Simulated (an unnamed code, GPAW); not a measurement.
# 1T-TiSTe monolayer in an electric field

How does 1T-TiSTe monolayer screen a perpendicular field?

Method: unnamed-code plane waves; layer without images along its normal, relaxation of atoms and in-plane cell, in the first sound run; inputs show where later runs differ, in GPAW 26.7.0 and the unnamed code.

## 1. Starting point

The cell holds 3 atoms: 1 Te, 1 Ti and 1 S. Its edges and angles: a = 3.580 Å, b = 3.580 Å, c = 17.372 Å, α = 90.0°, β = 90.0°, γ = 120.0°. Vacuum lies along c.

## 2. Relaxation

The atoms are relaxed first, since the surface dipole, and with it the work function, follows the positions of the outer layers.

The input, input.yaml:

```yaml
crystal:
  lattice:
    - [3.58, 0.0, 0.0]
    - [-1.79, 3.1003709455, 0.0]
    - [0.0, 0.0, 17.3717493305]
  atoms:
    - { symbol: Te, position: [0.6666666667, 0.3333333333, 0.4029530859] }
    - { symbol: Ti, position: [0.0, 0.0, 0.5150708897] }
    - { symbol: S, position: [0.3333333333, 0.6666666667, 0.5970469141] }
  periodic: [true, true, false]
kpoints:
  mp_grid: { grid: [9, 9, 1] }
hamiltonian:
  xc: pbe
scf:
  occupations: { method: fermi_dirac, width: 0.05 }
relax:
  f_tol: 0.01
  max_steps: 90
  cell: {}
```

On the command line:

```sh
$ dft run input.yaml --threads 4 --pin off --max-ram 8192MiB --backend cpu --events-out ev --progress --plain --runs-dir out
```

Numbers of over 12 decimals in the logs are rounded to 6 here.

What it wrote:

```text
Warning: crystal.periodic: the lattice vector that does not repeat stood 0.000° off the slab's normal, 17.372 Å along it as the deck builds it. The run solves the slab on a vector along the normal, 30.543 Å long, with every atom where it was (on the deck's vector they left 14.00 Å outside them, and the widest stretch free of ions among them is 1.95 Å). A fractional position that the run reports is one of the run's ce [...]
crystal.periodic: the lattice vector that does not repeat stood 0.000° off the slab's normal, 17.372 Å along it as the deck builds it. The run solves the slab on a vector along the normal, 30.543 Å long, with every atom where it was (on the deck's vector they left 14.00 Å outside them, and the widest stretch free of ions among them is 1.95 Å). A fractional position that the run reports is one of the run's cell, which [...]
Engine: dft, x86_64-unknown-linux-gnu
Pseudopotentials: kind: paw
Pseudopotential: Te, paw, valence charge 16, recommended cutoff 420 eV (normal), Te.paw
Pseudopotential: Ti, paw, valence charge 12, recommended cutoff 420 eV (normal), Ti.paw
Pseudopotential: S, paw, valence charge 6, recommended cutoff 420 eV (normal), S.paw
Functional definition: PBE
  parameter kappa = 0.804
  parameter beta = 0.066725
  exchange = pbe_x(kappa = kappa, mu = beta*pi^2/3)
  correlation = pbe_c(beta = beta)
Crystal: 3 atoms, lattice volume = 339.012 Å³
Basis set: ecut = 420 eV, 6505 PW (Γ), exchange–correlation on 48×48×432 points (8 copies of the dense FFT grid, shifted against one another)
Bands: 21, of which v1, the nominal top of the filled ones, is band 17 counted from 1 (16 counted from 0)
Symmetry: 6 space group operations
Space group: P3m1 (ITA 156), of the structure as read, at distance tolerance 7.0e-5 Å
k-points: 12 of 81 (time reversal used)
Non-local potential: Te, projectors of the file, l = 0: 2, l = 1: 2, l = 2: 2, l = 3: 2
Non-local potential: Ti, projectors of the file, l = 0: 3, l = 1: 2, l = 2: 3, l = 3: 1
Non-local potential: S, projectors of the file, l = 0: 2, l = 1: 2, l = 2: 2
PAW form: soft (Blöchl's): semilocal exchange-correlation on the pseudo side does not see the compensation charge
PAW one-centre angular grid: Te, 590 points (default); XC on 64 Gauss nodes
PAW one-centre angular grid: Ti, 590 points (default); XC on 64 Gauss nodes
PAW one-centre angular grid: S, 110 points (default); XC on 64 Gauss nodes
Initial density: superposition of atomic densities (neutral atoms: chi_scale 0, normalization atom), corrected by the library's trained network
Initial wavefunctions: pseudopotential atomic-orbital guess
Functional: x = pbe(κ = 0.804, μ = 0.219515), c = pbe(β = 0.066725)
SCF iter   1: F=—  HF=-10384.637697 eV  |F-HF|=—  |Δ(HF+E_count)|=         —  Δρ=2.88e-3  dr2=4.83e-1  ethr=1.77e-3  ⟨swp⟩=13.2  Hψ=1875  notcnv=0
preconditioner: auto → LDOS  [metal: Δε(μ)=0.062 eV  Ē_g=6.234 eV  σ=0.050 eV  W_gap=0.30  n_scr=18 (ndim 8)  ℏωp=8.1 eV  f_vac=0.759  D(μ)=1.84/eV (n_scr^D=8)  β→1.0]
SCF iter   2: F=—  HF=-10384.646588 eV  |F-HF|=—  |Δ(HF+E_count)|=   8.89e-3  Δρ=3.90e-3  dr2=5.22e-1  ethr=1.42e-3  ⟨swp⟩=2.9  Hψ=433  notcnv=0
SCF iter   3: F=—  HF=-10384.610057 eV  |F-HF|=—  |Δ(HF+E_count)|=   3.65e-2  Δρ=1.32e-3  dr2=5.26e-2  ethr=1.42e-3  ⟨swp⟩=2.0  Hψ=328  notcnv=0
SCF iter   4: F=—  HF=-10384.604426 eV  |F-HF|=—  |Δ(HF+E_count)|=   5.63e-3  Δρ=3.65e-4  dr2=6.24e-4  ethr=1.55e-4  ⟨swp⟩=3.0  Hψ=466  notcnv=0
SCF iter   5: F=—  HF=-10384.604383 eV  |F-HF|=—  |Δ(HF+E_count)|=   4.25e-5  Δρ=1.12e-4  dr2=2.84e-5  ethr=1.83e-6  ⟨swp⟩=3.5  Hψ=488  notcnv=0
SCF iter   6: F=—  HF=-10384.604471 eV  |F-HF|=—  |Δ(HF+E_count)|=   8.76e-5  Δρ=6.22e-5  dr2=1.49e-5  ethr=8.36e-8  ⟨swp⟩=2.9  Hψ=522  notcnv=0
SCF iter   7: F=—  HF=-10384.604468 eV  |F-HF|=—  |Δ(HF+E_count)|=   3.27e-6  Δρ=1.10e-5  dr2=3.48e-7  ethr=4.39e-8  ⟨swp⟩=2.8  Hψ=502  notcnv=0
SCF iter   8: F=—  HF=-10384.604469 eV  |F-HF|=—  |Δ(HF+E_count)|=   1.00e-6  Δρ=4.61e-6  dr2=1.25e-7  ethr=2.94e-10  ⟨swp⟩=8.1  Hψ=1217  notcnv=0
SCF iter   9: F=-10384.604469 eV  HF=-10384.604469 eV  |F-HF|=3.06e-8  |Δ(HF+E_count)|=   3.07e-9  Δρ=1.28e-6  dr2=4.74e-9  ethr=2.94e-10  ⟨swp⟩=5.0  Hψ=885  notcnv=0
SCF 1 converged in 9 iterations: F = -10384.604469 eV  dr2 = 4.74e-9
  greatest PAW one-centre occupation: 0.999 electrons in one spin orbital (limit 2), on the Ti atom at site 1 (counted from 0), in its partial waves of l = 0
relax step   1: F+E_penalty+E_count = -10384.60446875 eV  Δ(F+E_penalty+E_count) = +0.000e0 eV  max|allowed force component| = 1.514e0 eV/Å  Δτ_max = 0.0000 Å  P = -2.335 N/m  Ω = 339.012 Å³  fix = [c, alpha, beta]  reactions: c +0.000 N/m  (9 SCF iters, dr2 threshold 1.00e-7 eV, accepted)
Crystal: 3 atoms, lattice volume = 341.506 Å³
Basis set: ecut = 420 eV, 6571 PW (Γ), exchange–correlation on 48×48×432 points (8 copies of the dense FFT grid, shifted against one another)
Initial density: handed on by an earlier stage of this run
Initial wavefunctions: those handed on with the density
iter 1 solved again at ethr=1.16e-3 eV; its pass at ethr=3.10e-3 eV (dr2=3.93e-1 eV) is discarded
SCF iter   1: F=—  HF=-10384.797487 eV  |F-HF|=—  |Δ(HF+E_count)|=         —  Δρ=6.60e-3  dr2=4.04e-1  ethr=1.16e-3  ⟨swp⟩=1.8  Hψ=2096  notcnv=0
preconditioner: auto → LDOS  [insulator: Δε(μ)=0.318 eV  Ē_g=6.451 eV  σ=0.050 eV  W_gap=0.81  n_scr=18 (ndim 8)  ℏωp=8.0 eV  f_vac=0.771  D(μ)=0.88/eV (n_scr^D=6)  ε∞_Penn≈2.6  β→1.0]
SCF iter   2: F=—  HF=-10384.818756 eV  |F-HF|=—  |Δ(HF+E_count)|=   2.13e-2  Δρ=8.25e-3  dr2=7.32e-1  ethr=1.16e-3  ⟨swp⟩=3.8  Hψ=486  notcnv=0
SCF iter   3: F=—  HF=-10384.754406 eV  |F-HF|=—  |Δ(HF+E_count)|=   6.43e-2  Δρ=1.88e-3  dr2=1.29e-1  ethr=1.16e-3  ⟨swp⟩=3.6  Hψ=467  notcnv=0
SCF iter   4: F=—  HF=-10384.743729 eV  |F-HF|=—  |Δ(HF+E_count)|=   1.07e-2  Δρ=5.11e-4  dr2=6.72e-4  ethr=3.80e-4  ⟨swp⟩=2.8  Hψ=454  notcnv=0
SCF iter   5: F=—  HF=-10384.744159 eV  |F-HF|=—  |Δ(HF+E_count)|=   4.30e-4  Δρ=1.66e-4  dr2=2.61e-4  ethr=1.98e-6  ⟨swp⟩=3.5  Hψ=515  notcnv=0
SCF iter   6: F=—  HF=-10384.744319 eV  |F-HF|=—  |Δ(HF+E_count)|=   1.60e-4  Δρ=5.00e-5  dr2=9.70e-6  ethr=7.69e-7  ⟨swp⟩=2.9  Hψ=404  notcnv=0
SCF iter   7: F=—  HF=-10384.744326 eV  |F-HF|=—  |Δ(HF+E_count)|=   7.24e-6  Δρ=3.39e-5  dr2=5.45e-6  ethr=2.85e-8  ⟨swp⟩=4.2  Hψ=671  notcnv=0
SCF iter   8: F=—  HF=-10384.744326 eV  |F-HF|=—  |Δ(HF+E_count)|=   1.26e-7  Δρ=1.30e-5  dr2=9.11e-7  ethr=1.60e-8  ⟨swp⟩=2.2  Hψ=360  notcnv=0
SCF iter   9: F=-10384.744326 eV  HF=-10384.744326 eV  |F-HF|=2.83e-8  |Δ(HF+E_count)|=   2.10e-7  Δρ=2.50e-6  dr2=3.79e-8  ethr=8.82e-10  ⟨swp⟩=6.8  Hψ=1067  notcnv=0
SCF 2 converged in 9 iterations: F = -10384.744326 eV  dr2 = 3.79e-8
relax step   2: F+E_penalty+E_count = -10384.74432624 eV  Δ(F+E_penalty+E_count) = -1.399e-1 eV  max|allowed force component| = 6.996e-1 eV/Å  Δτ_max = 0.1907 Å  P = +1.012 N/m  Ω = 341.506 Å³  energy of the carried Pulay correction = -5.098e-5 eV  fix = [c, alpha, beta]  reactions: c +0.000 N/m  (9 SCF iters, dr2 threshold 3.00e-7 eV, accepted)
Crystal: 3 atoms, lattice volume = 340.466 Å³
Basis set: ecut = 420 eV, 6517 PW (Γ), exchange–correlation on 48×48×432 points (8 copies of the dense FFT grid, shifted against one another)
iter 1 solved again at ethr=6.12e-5 eV; its pass at ethr=3.10e-3 eV (dr2=2.08e-2 eV) is discarded
SCF iter   1: F=—  HF=-10384.773927 eV  |F-HF|=—  |Δ(HF+E_count)|=         —  Δρ=1.78e-3  dr2=2.04e-2  ethr=6.12e-5  ⟨swp⟩=2.4  Hψ=1927  notcnv=0
preconditioner: auto → LDOS  [insulator: Δε(μ)=0.118 eV  Ē_g=6.563 eV  σ=0.050 eV  W_gap=0.50  n_scr=18 (ndim 8)  ℏωp=8.0 eV  f_vac=0.765  D(μ)=1.38/eV (n_scr^D=8)  ε∞_Penn≈2.5  β→1.0]
SCF iter   2: F=—  HF=-10384.772554 eV  |F-HF|=—  |Δ(HF+E_count)|=   1.37e-3  Δρ=1.16e-3  dr2=1.32e-2  ethr=6.00e-5  ⟨swp⟩=3.0  Hψ=416  notcnv=0
SCF iter   3: F=—  HF=-10384.772255 eV  |F-HF|=—  |Δ(HF+E_count)|=   2.99e-4  Δρ=6.98e-4  dr2=1.05e-2  ethr=3.89e-5  ⟨swp⟩=3.2  Hψ=466  notcnv=0
SCF iter   4: F=—  HF=-10384.771538 eV  |F-HF|=—  |Δ(HF+E_count)|=   7.17e-4  Δρ=2.12e-4  dr2=4.73e-4  ethr=3.09e-5  ⟨swp⟩=2.2  Hψ=347  notcnv=0
SCF iter   5: F=—  HF=-10384.771475 eV  |F-HF|=—  |Δ(HF+E_count)|=   6.36e-5  Δρ=8.38e-5  dr2=1.91e-4  ethr=1.39e-6  ⟨swp⟩=2.4  Hψ=376  notcnv=0
SCF iter   6: F=—  HF=-10384.771524 eV  |F-HF|=—  |Δ(HF+E_count)|=   4.96e-5  Δρ=2.73e-5  dr2=1.20e-5  ethr=5.61e-7  ⟨swp⟩=2.8  Hψ=373  notcnv=0
SCF iter   7: F=—  HF=-10384.771524 eV  |F-HF|=—  |Δ(HF+E_count)|=   4.51e-8  Δρ=1.18e-5  dr2=1.04e-6  ethr=3.53e-8  ⟨swp⟩=3.2  Hψ=425  notcnv=0
SCF iter   8: F=-10384.771524 eV  HF=-10384.771524 eV  |F-HF|=1.39e-7  |Δ(HF+E_count)|=   2.71e-8  Δρ=4.50e-6  dr2=1.87e-7  ethr=8.82e-10  ⟨swp⟩=7.2  Hψ=1168  notcnv=0
SCF 3 converged in 8 iterations: F = -10384.771524 eV  dr2 = 1.87e-7
relax step   3: F+E_penalty+E_count = -10384.77152417 eV  Δ(F+E_penalty+E_count) = -2.720e-2 eV  max|allowed force component| = 6.747e-2 eV/Å  Δτ_max = 0.0599 Å  P = +0.102 N/m  Ω = 340.466 Å³  energy of the carried Pulay correction = -2.977e-5 eV  fix = [c, alpha, beta]  reactions: c +0.000 N/m  (8 SCF iters, dr2 threshold 3.00e-7 eV, accepted)
[...]
relax step   4: F+E_penalty+E_count = -10384.77201964 eV  Δ(F+E_penalty+E_count) = -4.955e-4 eV  max|allowed force component| = 1.656e-2 eV/Å  Δτ_max = 0.0066 Å  P = +0.077 N/m  Ω = 341.417 Å³  energy of the carried Pulay correction = -4.916e-5 eV  fix = [c, alpha, beta]  reactions: c +0.000 N/m  (5 SCF iters, dr2 threshold 2.84e-7 eV, accepted)
[...]
relax step   5: F+E_penalty+E_count = -10384.77209645 eV  Δ(F+E_penalty+E_count) = -7.680e-5 eV  max|allowed force component| = 2.070e-3 eV/Å  Δτ_max = 0.0033 Å  P = +0.009 N/m  Ω = 342.239 Å³  energy of the carried Pulay correction = -6.590e-5 eV  fix = [c, alpha, beta]  reactions: c +0.000 N/m  (6 SCF iters, dr2 threshold 1.71e-8 eV, accepted)
Basis set: ecut = 420 eV, 6595 PW (Γ), exchange–correlation on 50×50×432 points (8 copies of the dense FFT grid, shifted against one another)
Initial wavefunctions: pseudopotential atomic-orbital guess (no wavefunctions were taken with the density)
iter 1 solved again at ethr=1.41e-6 eV; its pass at ethr=3.10e-3 eV (dr2=4.80e-4 eV) is discarded
SCF iter   1: F=—  HF=-10384.770892 eV  |F-HF|=—  |Δ(HF+E_count)|=         —  Δρ=5.21e-5  dr2=2.23e-7  ethr=1.41e-6  ⟨swp⟩=5.2  Hψ=2791  notcnv=0
eigensolver tolerance schedule: the retry pair's looser diagonalisation over-reported the residual by 2151.00 of it (diagonalisation noise at 50.66 of the residual, at the tolerance the schedule requests for it); recorded, not acted on — ethr = c·dr2/N_el stays at c = 1.0e-1
preconditioner: auto → LDOS  [insulator: Δε(μ)=0.168 eV  Ē_g=6.522 eV  σ=0.050 eV  W_gap=0.63  n_scr=18 (ndim 8)  ℏωp=8.0 eV  f_vac=0.766  D(μ)=1.16/eV (n_scr^D=6)  ε∞_Penn≈2.5  β→1.0]
SCF iter   2: F=—  HF=-10384.772163 eV  |F-HF|=—  |Δ(HF+E_count)|=   1.27e-3  Δρ=4.56e-6  dr2=3.24e-7  ethr=6.56e-10  ⟨swp⟩=4.6  Hψ=731  notcnv=0
SCF iter   3: F=—  HF=-10384.772163 eV  |F-HF|=—  |Δ(HF+E_count)|=   2.68e-8  Δρ=6.26e-6  dr2=9.75e-7  ethr=6.56e-10  ⟨swp⟩=3.3  Hψ=512  notcnv=0  recentre
SCF iter   4: F=—  HF=-10384.772160 eV  |F-HF|=—  |Δ(HF+E_count)|=   3.37e-6  Δρ=9.00e-7  dr2=1.76e-9  ethr=6.56e-10  ⟨swp⟩=2.3  Hψ=338  notcnv=0
SCF iter   5: F=—  HF=-10384.772163 eV  |F-HF|=—  |Δ(HF+E_count)|=   3.25e-6  Δρ=3.07e-7  dr2=4.33e-10  ethr=5.17e-12  ⟨swp⟩=3.8  Hψ=571  notcnv=0
SCF iter   6: F=—  HF=-10384.772163 eV  |F-HF|=—  |Δ(HF+E_count)|=   7.84e-8  Δρ=7.41e-8  dr2=3.96e-11  ethr=1.27e-12  ⟨swp⟩=2.8  Hψ=515  notcnv=0
SCF iter   7: F=-10384.772163 eV  HF=-10384.772163 eV  |F-HF|=1.54e-9  |Δ(HF+E_count)|=  2.98e-10  Δρ=3.43e-8  dr2=5.10e-12  ethr=1.00e-12  ⟨swp⟩=9.6  Hψ=1504  notcnv=0
SCF 6 converged in 7 iterations: F = -10384.772163 eV  dr2 = 5.10e-12
relax step   6: F+E_penalty+E_count = -10384.77216341 eV  Δ(F+E_penalty+E_count) = -6.697e-5 eV  max|allowed force component| = 2.045e-3 eV/Å  Δτ_max = 0.0000 Å  P = +0.009 N/m  Ω = 342.239 Å³  fix = [c, alpha, beta]  reactions: c +0.000 N/m  stress off target by 9.35e-3 N/m on what of the cell is left free  SCF on the basis re-selected at this cell (its energy is not comparable with the rows above)  (7 SCF iters)
basis re-selected at this cell: Δ(F+E_penalty+E_count) = -6.697e-5 eV, ΔP = +0.000 N/m vs the last step (what re-selecting the basis moved, of the pressure what is left beyond the Pulay correction that the steps carried, after the strain that the cell walked since its last selection, with what the two solves' SCF thresholds leave and, on support functions, any second-order correction that the steps lacked; it is no measure of the basis error at this ecutwfc). The dense FFT grid was sized anew with the basis: this SCF ran on 25×25×216 points, the steps before it on 24×24×216, so part of this shift can come from that change (see relax.cell in the input reference). [rest of the remark cut]
SCF converged after 7 iterations
Free energy (F): -10384.772163 eV
Harris-Foulkes:  -10384.772163 eV  (|F-HF|=1.54e-9)
Internal energy: -10384.762341 eV  (E = F + TS)
E sigma→0 (E₀):  -10384.767252 eV
Entropy (-TS):   -0.009822 eV (-3.274 meV/atom)
Fermi energy:    -4.893318 eV
--- Per-component energies (eV) ---
  E_band       = -935.060781
  E_kinetic    = 558.999950
  E_local      = -59314.689359  (includes V_loc(G=0)·N_el)
  E_nonlocal   = -274.483439
  E_hartree    = 29481.972889
  E_xc         = -319.206556
  E_vxc        = -313.908788  (∫ρ·V_xc dr)
  E_paw        = -6309.750242  (= ΣΔE_a)
  E_vpaw       = -554.924728  (= ΣTr[D̂ρ^β])
  E_aug_tail   = -0.000073  (compensation charges beyond the density's cutoff)
  E_ewald      = 25792.394489
  E_smearing   = -0.009822  (= −TS)
  E_closure    = 0.000000  (closes the sum)
  Σ components = -10384.772163   (vs F -10384.772163, Δ=0.00e0)
--- Forces (eV/Å), atoms counted from 1 ---
  atom   1  Te     0.00000000     0.00000000    -0.00107363
  atom   2  Ti     0.00000000    -0.00000000    -0.00097084
  atom   3  S      0.00000000    -0.00000000     0.00204507
  max |Σ_I F_I| component: 6.02e-7 eV/Å
--- 2D stress c σ (N/m, compression-positive) ---
        0.009353      -0.000000      -0.000000
        0.000000       0.009353       0.000000
       -0.000000       0.000000       0.000000
  P = ½ c Tr σ = 0.0094 N/m
--- Relaxed structure (5 steps of the walk, 5 accepted, 1 SCFs on fresh bases) ---
  F+E_penalty+E_count = -10384.77216341 eV   max|allowed force component| = 2.045e-3 eV/Å   (the final SCF, on the basis selected at the relaxed cell)
  cell:  # Å, volume = 342.2394 Å³
    - [3.596999, 0, 0]
    - [-1.798499, 3.115093, 0]
    - [0, 0, 30.543499]
  atoms:
    - { symbol: Te, position: [0.666667, 0.333333, 0.232616] }
    - { symbol: Ti, position: [0, 0, 0.294711] }
    - { symbol: S, position: [0.333333, 0.666667, 0.334377] }
```

The job ended after 11 s (4 threads of Intel Xeon Platinum 8488C (Sapphire Rapids), shared host; peak memory 0.69 GiB).

Step by step:

```
step  energy less that of the first step (eV)  largest force component (eV/Å)  volume (Å³)
   1                                   0.0000                          1.5145       339.01
   2                                  -0.1399                          0.6996       341.51
   3                                  -0.1671                          0.0675       340.47
   4                                  -0.1676                          0.0166       341.42
   5                                  -0.1676                          0.0021       342.24
  6*                                  -0.1677                          0.0020       342.24
```

Relaxation steps marked * repeat the geometry before them on a plane-wave basis chosen anew for their cell, so energy and pressure can jump there.

Forces are held to the 6 operations that the run works with; a distortion that breaks them can't arise in this run.

```
cell as run  before  after  change
      a (Å)   3.580  3.597  +0.5 %
      b (Å)   3.580  3.597  +0.5 %
```

The atoms that moved most (Å, along periodic axes as changes of fractional coordinates times the final cell, across vacuum about the mean position):

```
atom     dx     dy      dz  length
  S3  0.000  0.000  -0.159   0.159
 Te1  0.000  0.000   0.105   0.105
 Ti2  0.000  0.000   0.054   0.054
```

The relaxed structure:

```xyz
3
Lattice="3.5970 0.0000 0.0000 -1.7985 3.1151 0.0000 0.0000 0.0000 30.5435" Properties=species:S:1:pos:R:3
Te    1.7985    1.0384    7.1049
Ti    0.0000    0.0000    9.0015
S     0.0000    2.0767   10.2130
```

This step gave:

```yaml
free_energy: -10384.7722 eV
smearing_term_ts: 0.009822 eV
symmetry_operations: 6
```

The relaxation lowered the energy of the cell by 0.168 eV.

[end of part 1 of 3]

[Logs are printed without paths, hosts, clocks, repeated set-up lines and the standing remarks that a program may print on its own settings, such as how far it seeks lower states.]

[Hosts, paths, dates, database ids (printed as entryN), source tags and the programs' standing remarks are cut or masked in the printed files.]
